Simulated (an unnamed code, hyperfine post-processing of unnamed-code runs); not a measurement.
# Na2LiFePCO7: paramagnetic NMR shifts, part 2 of 2

Wanted: contact shifts and dipolar anisotropies of 7Li, 31P and 23Na in paramagnetic Na2LiFePCO7 at 320 K.

DFT, PBEsol+U, plane-wave PAW, default files, collinear spin, scalar-relativistic.

So far. Step 2 (The ferromagnetic state): Spin density in the ac plane at fractional y = 0.241, with atoms of Fe and P and O and C and Li within 0.2 Å of it.

### 3. One ion reversed at a time

Above the ordering point the moments are not free: their couplings set the Weiss constant, which scales every shift. Reversing one ion measures these couplings, and shows at once how much of each shift that ion sends.

Input file input.yaml:

```yaml
crystal:
  lattice:
    - [5.160677, 0.0, 0.0]
    - [0.016201, 6.654914, 0.0]
    - [0.316614, 0.150549, 8.853828]
  atoms:
    - { symbol: Fe, position: [0.2191593673, 0.7468184919, 0.6512601989], spin: -3.5 }
    - { symbol: Fe, position: [0.7850577912, 0.2581246332, 0.3559834844], spin: 3.4 }
    - { symbol: P, position: [0.293443249, 0.252346704, 0.5843902653] }
    - { symbol: P, position: [0.7211918151, 0.7503204488, 0.4153903692] }
    - { symbol: Na, position: [0.7404415862, 0.0021229771, 0.7455732815] }
    - { symbol: Na, position: [0.7436845216, 0.4939593056, 0.7425413026] }
    - { symbol: Na, position: [0.2589798211, 0.0088004919, 0.2515317168] }
    - { symbol: Na, position: [0.7657408797, 0.7275519217, 0.0872092468] }
    - { symbol: O, position: [0.603336718, 0.244207624, 0.9162067524] }
    - { symbol: O, position: [0.0544089723, 0.739761795, 0.8857698073] }
    - { symbol: O, position: [0.4841205219, 0.7416247996, 0.8619403775] }
    - { symbol: O, position: [0.2073592057, 0.0613790845, 0.6765075511] }
    - { symbol: O, position: [0.2069663608, 0.4301876918, 0.687500476] }
    - { symbol: O, position: [0.5934336666, 0.2536395456, 0.5642034759] }
    - { symbol: O, position: [0.8358629614, 0.7562260018, 0.57368723] }
    - { symbol: O, position: [0.1726893176, 0.2668196444, 0.4268171569] }
    - { symbol: O, position: [0.4196110877, 0.7259476367, 0.4339694891] }
    - { symbol: O, position: [0.8390874154, 0.5725149028, 0.3237569572] }
    - { symbol: O, position: [0.787225801, 0.9411788562, 0.3191648707] }
    - { symbol: O, position: [0.5670436466, 0.2654704605, 0.1668278533] }
    - { symbol: O, position: [0.9614270134, 0.2412043949, 0.0538788306] }
    - { symbol: O, position: [0.2925082338, 0.7295579992, 0.0939098775] }
    - { symbol: C, position: [0.2768862124, 0.7366818607, 0.9492157277] }
    - { symbol: C, position: [0.7132079948, 0.2496661303, 0.0448672423] }
    - { symbol: Li, position: [0.2299649934, 0.2598603757, 0.8918097082] }
    - { symbol: Li, position: [0.2271588461, 0.5440292223, 0.296085751] }
magnetization:
  spin_polarized: true
kpoints:
  mp_grid: { grid: [4, 3, 3] }
scf:
  lower_state_search: "off"
  occupations: { method: fermi_dirac, width: 0.02 }
hamiltonian:
  xc: pbesol
  hubbard: [{ species: Fe, l: d, u_eff: 5.3 }]
output:
  efg:
    contact_densities: true
    quadrupole_moments_barn: { Na: 0.104, O: -0.02558, Li: -0.0401 }
  forces: false
```

Launch:

```
$ dft run input.yaml --threads 8 --pin off --max-ram 16384MiB --backend cpu --events-out ev --progress --plain --runs-dir out
```

Numbers of over 12 decimals in the logs are rounded to 6 here.

The program printed:

```text
[a pick of lines, long numbers rounded; other set-up, energy and force rows are left out]
[...]
atom   1  Fe V_zz =   +19.209132   η = 0.3186   by run symmetry: allowed
[...]
atom   2  Fe V_zz =   +18.067912   η = 0.4223   by run symmetry: allowed
[...]
atom   3  P  V_zz =    +0.271218   η = 0.8002   by run symmetry: allowed
[...]
atom   4  P  V_zz =    -0.550680   η = 0.5799   by run symmetry: allowed
[...]
atom   5  Na V_zz =    -1.129824   η = 0.7881   by run symmetry: allowed   C_q = -2.8412 MHz
[...]
atom   6  Na V_zz =    +0.903284   η = 0.9698   by run symmetry: allowed   C_q = +2.2715 MHz
[...]
atom   7  Na V_zz =    -0.877699   η = 0.9762   by run symmetry: allowed   C_q = -2.2072 MHz
[...]
atom   8  Na V_zz =    +1.736237   η = 0.5704   by run symmetry: allowed   C_q = +4.3661 MHz
[...]
atom   9  O  V_zz =   +11.696826   η = 0.8904   by run symmetry: allowed   C_q = -7.2347 MHz
[...]
atom  16  O  V_zz =    +9.075625   η = 0.1857   by run symmetry: allowed   C_q = -5.6135 MHz
[...]
atom  17  O  V_zz =    +8.479724   η = 0.3222   by run symmetry: allowed   C_q = -5.2449 MHz
[...]
atom  18  O  V_zz =    +8.671852   η = 0.1845   by run symmetry: allowed   C_q = -5.3637 MHz
[...]
atom  19  O  V_zz =    +8.593106   η = 0.1787   by run symmetry: allowed   C_q = -5.3150 MHz
[...]
atom  20  O  V_zz =   +11.538402   η = 0.5906   by run symmetry: allowed   C_q = -7.1368 MHz
[...]
atom  21  O  V_zz =   +11.169379   η = 0.9368   by run symmetry: allowed   C_q = -6.9085 MHz
[...]
atom  22  O  V_zz =   +11.707215   η = 0.9381   by run symmetry: allowed   C_q = -7.2412 MHz
[...]
atom  23  C  V_zz =    +2.537060   η = 0.0531   by run symmetry: allowed
[...]
atom  24  C  V_zz =    +2.460696   η = 0.1150   by run symmetry: allowed
[...]
atom  25  Li V_zz =    +0.228129   η = 0.9446   by run symmetry: allowed   C_q = -0.2212 MHz
[...]
atom  26  Li V_zz =    +0.099766   η = 0.5917   by run symmetry: allowed   C_q = -0.0967 MHz
[...]
Occupation matrices written to <dir>
```

Wall time 89 s (8 threads of Arm Neoverse V2, shared host); peak memory 2.4 GiB.

The parallel state has -25043.8275 eV at zero smearing. Each flip reverses one ion with all its periodic images. It gives an energy and, by half the change of the contact field, the share of that set of ions in each shift at 320 K (ppm; atoms of one site can get unlike shares):

```tsv
atom reversed	energy (eV)	change (meV)	Li(1)	Li(2)	P(1)	P(2)	Na(1)	Na(2)	Na(3)
Fe1	-25043.8283	-0.9	72	23	5330	676	-178	-183	37
Fe2	-25043.8283	-0.9	36	-22	5900	2870	118	123	-154
```

In mean-field theory Θ = ΔE (S + 1) / (6 S k_B), as a plain mean over the flips, not weighted by how often each ion occurs: Θ = -3 K. Couplings between an ion and its own images are missing, and in this cell images lie no farther than 1.2 times the shortest distance between magnetic ions, so couplings that may matter are lost and this Θ is not relied on. Θ = 0 is used for the shifts.

### 4. Cost against result

Spin transfer to the ligands hangs on how far the functional delocalises the open shell, so other levels show how much the fields depend on it.

Contact fields (T) with all moments parallel; times on 8 threads of Arm Neoverse V2, shared host. Each level takes the cutoff that its files ask for.

```tsv
level	moment (μB)	time	Li(1)	Li(2)	P(1)	P(2)	Na(1)	Na(2)
PBEsol +U Fe 5.3 eV	8.00	2.1 min	0.0256	3.1e-4	2.67	0.844	-0.0142	-0.0143
r2SCAN	8.00	1.8 min	0.0246	-0.00707	3.22	0.524	-0.0535	-0.0494
PBEsol	8.00	52 s	0.0373	-0.00198	3.44	0.656	-0.0431	-0.0280
```

### 5. Shifts at temperature

The shift is δ = B · g μB (S + 1) / (3 k_B (T − Θ)) with g = 2; at 320 K and Θ = 0 K one tesla gives 4198 ppm. The anisotropy is a sum over point dipoles on the Fe ions, scaled alike; on atoms bound to Fe, spin in their own p shell adds an anisotropy that this leaves out.

```tsv
site	nucleus	δ_iso (ppm)	reduced anisotropy (ppm)	asymmetry
Li(1)	7Li	108	-513	0.59
Li(2)	7Li	1.3	563	0.57
P(1)	31P	11200	-808	0.56
P(2)	31P	3540	-768	0.74
Na(1)	23Na	-59	578	0.53
Na(2)	23Na	-60	637	0.42
Na(3)	23Na	-117	576	0.54
Na(4)	23Na	660	527	0.77
C(1)	13C	-581	1850	0.04
C(2)	13C	953	1600	0.03
O(1)	17O	592	583	0.25
O(2)	17O	8860	2980	0.07
O(3)	17O	6370	2300	0.23
O(4)	17O	13500	3240	0.07
O(5)	17O	13100	3120	0.05
O(6)	17O	11100	2880	0.20
O(7)	17O	10800	3550	0.21
O(8)	17O	11800	3540	0.21
O(9)	17O	10700	2490	0.23
O(10)	17O	13100	3070	0.07
O(11)	17O	13600	3020	0.05
O(12)	17O	9920	3500	0.12
O(13)	17O	2390	1590	0.02
O(14)	17O	448	640	0.19
```

The reduced anisotropy is δ_zz − δ_iso, with zz the principal value farthest from δ_iso. The Weiss constant adds its own doubt: exchange couplings from semilocal functionals with a U can miss even their sign, and a Θ lower by 100 K would lower every shift by 24 %.

31P MAS at 2.35 T (40.5 MHz), 62.5 kHz, 320 K; contact and dipolar shift alone, no orbital or quadrupolar part; lines under 1.5 % of the strongest are left out. NMR lines, with heights relative to the strongest:

```tsv
position (ppm)	label	intensity
2001.1	P(2) -1	1.9
3542.7	P(2) centre	100
5084.4	P(2) +1	2.0
9686.4	P(1) -1	2.0
11228.1	P(1) centre	100
12769.7	P(1) +1	2.1
```

23Na MAS at 2.35 T (26.5 MHz), 62.5 kHz, 320 K; contact and dipolar shift alone, no orbital or quadrupolar part; lines under 1.5 % of the strongest are left out. NMR lines, with heights relative to the strongest:

```tsv
position (ppm)	label	intensity
-117.3	Na(3) centre	100
-60.0	Na(2) centre	100
-59.5	Na(1) centre	100
660.0	Na(4) centre	100
```

### 6. A run that failed

One trial run was spoilt on purpose (a lattice typed in bohr).

Changes to input.yaml since step 3:

```diff
@@ -2,8 +2,8 @@
   lattice:
-    - [5.160677, 0.0, 0.0]
-    - [0.016201, 6.654914, 0.0]
-    - [0.316614, 0.150549, 8.853828]
+    - [9.75226602, 0.0, 0.0]
+    - [0.03061545, 12.57596468, 0.0]
+    - [0.59831374, 0.28449637, 16.73130986]
   atoms:
-    - { symbol: Fe, position: [0.2191593673, 0.7468184919, 0.6512601989], spin: -3.5 }
-    - { symbol: Fe, position: [0.7850577912, 0.2581246332, 0.3559834844], spin: 3.4 }
+    - { symbol: Fe, position: [0.2191593673, 0.7468184919, 0.6512601989], spin: 4.0 }
+    - { symbol: Fe, position: [0.7850577912, 0.2581246332, 0.3559834844], spin: 4.0 }
     - { symbol: P, position: [0.293443249, 0.252346704, 0.5843902653] }
@@ -39,2 +39,3 @@
   occupations: { method: fermi_dirac, width: 0.02 }
+  max_iter: 75
 hamiltonian:
@@ -46,2 +47,2 @@
     quadrupole_moments_barn: { Na: 0.104, O: -0.02558, Li: -0.0401 }
-  forces: false
+  forces: true
```

The program printed:

```text
Fe: projections on atomic orbitals take those of the free atom [Ne] 3s2 3p6 3d6 4s2, of charge +0.00 (hamiltonian.pseudopotentials.projection_atoms); the dataset's partial waves leave at most 1.1e-6 of an orbital's norm unspanned inside its sphere
P: projections on atomic orbitals take those of the free atom [Ne] 3s2 3p3, of charge +0.00 (hamiltonian.pseudopotentials.projection_atoms); the dataset's partial waves leave at most 1.0e-7 of an orbital's norm unspanned inside its sphere
Na: projections on atomic orbitals take those of the free atom [He] 2s2 2p6 3s1, of charge +0.00 (hamiltonian.pseudopotentials.projection_atoms); the dataset's partial waves leave at most 1.8e-8 of an orbital's norm unspanned inside its sphere
O: projections on atomic orbitals take those of the free atom [He] 2s2 2p4, of charge +0.00 (hamiltonian.pseudopotentials.projection_atoms); the dataset's partial waves leave at most 1.9e-8 of an orbital's norm unspanned inside its sphere
[...]
SCF iter  14: F=—  HF=-24939.333046 eV  |F-HF|=—  |Δ(HF+E_count)|=    1.25e1  Δρ=4.28e-2 (↑3.83e-2 ↓4.28e-2)  dr2=2.37e2  dr2_m=4.20e0  M=10.550 μB ∫|m|=14.246 μB  β_m=0.06  ethr=3.10e-3  ⟨swp⟩=3.2  Hψ=7803  notcnv=0  defer=464
SCF iter  15: F=—  HF=-24936.351485 eV  |F-HF|=—  |Δ(HF+E_count)|=    2.98e0  Δρ=4.06e-2 (↑3.41e-2 ↓4.06e-2)  dr2=2.30e2  dr2_m=2.28e0  M=10.961 μB ∫|m|=12.936 μB  β_m=0.07  ethr=3.10e-3  ⟨swp⟩=1.5  Hψ=5312  notcnv=0  defer=466
SCF iter  16: F=—  HF=-24934.784314 eV  |F-HF|=—  |Δ(HF+E_count)|=    1.57e0  Δρ=7.61e-2 (↑4.37e-2 ↓7.61e-2)  dr2=5.32e2  dr2_m=1.93e1  M=5.520 μB ∫|m|=8.834 μB  β_m=0.02  ethr=3.10e-3  ⟨swp⟩=2.7  Hψ=7913  notcnv=0  defer=560  recentre
SCF iter  17: F=—  HF=-24931.721008 eV  |F-HF|=—  |Δ(HF+E_count)|=    3.06e0  Δρ=3.73e-2 (↑3.61e-2 ↓3.73e-2)  dr2=1.88e2  dr2_m=4.29e0  M=9.225 μB ∫|m|=14.367 μB  β_m=0.05  ethr=3.10e-3  ⟨swp⟩=2.3  Hψ=6606  notcnv=0  defer=466
SCF iter  18: F=—  HF=-24927.254824 eV  |F-HF|=—  |Δ(HF+E_count)|=    4.47e0  Δρ=4.15e-2 (↑3.66e-2 ↓4.15e-2)  dr2=2.37e2  dr2_m=4.58e0  M=7.290 μB ∫|m|=11.084 μB  β_m=0.03  ethr=3.10e-3  ⟨swp⟩=2.7  Hψ=8644  notcnv=0  defer=532
```

Elapsed: 6.5 min, on 8 threads; peak memory 13 GiB.

It was cut off at its time limit. It gives no fields.

### 7. What came out

| Property | Result |
| --- | --- |
| spin of Fe | 2.00 |
| Weiss constant, mean field (rough, not used) | -3 K |
| 7Li contact shift at 320 K, Θ = 0 K | 108, 1.3 ppm |
| 31P contact shift at 320 K, Θ = 0 K | 11200, 3540 ppm |
| 23Na contact shift at 320 K, Θ = 0 K | -59, -60, -117, 660 ppm |
| 13C contact shift at 320 K, Θ = 0 K | -581, 953 ppm |

**Reading.** At 320 K the Fe moments shift 7Li on Li(1) by 108 ppm, 7Li on Li(2) by 1.3 ppm, 31P on P(1) by 11200 ppm, 31P on P(2) by 3540 ppm, 23Na on Na(1) by -59 ppm and 23Na on Na(2) by -60 ppm, scaled with a pure Curie law. No measured Weiss constant is at hand, and the one from single flips is too rough to scale with, so the shifts are given for a pure Curie law; each 30 K of Θ would move them by about 9 %. Over the levels shown that keep the moment, the field at Li(1) runs from 0.0246 T (r2SCAN) to 0.0373 T (PBEsol); among the sites in the table it changes sign at Li(2). On Li(2) the levels differ even in sign, so neither size nor sign of that shift is settled. The shift of Na(1), Na(2), Na(3) and C(1) is negative: the spin density at the nucleus is opposite to the Fe moments, the mark of spin polarisation outweighing delocalisation. All this holds only well above the ordering temperature and the strongest exchange, neither of which is computed. The orbital (chemical) shift and the pseudocontact shift from g anisotropy are not included. The moment is taken as spin only; Fe in this state can carry an orbital part, which raises the real effective moment. For anions bound to the magnetic ion the point-dipole anisotropy lacks the spin in their own p orbitals, and their lines are broad and relax fast. On O(1) and O(14) total and valence fields differ by over a quarter of the total (by up to 0.49 times the total); that core part hangs on the functional and on the program's treatment of the cores, and where it exceeds the total neither size nor sign of the shift is settled. The dipole sum is for a spherical crystallite; bulk susceptibility, which broadens real lines, and quadrupolar couplings are left out.

[Logs are printed without paths, hosts, clocks, repeated set-up lines and the standing remarks that a program may print on its own settings, such as how far it seeks lower states.]

[Hosts, paths, dates, database ids (printed as entryN), source tags and the programs' standing remarks are cut or masked in the printed files.]
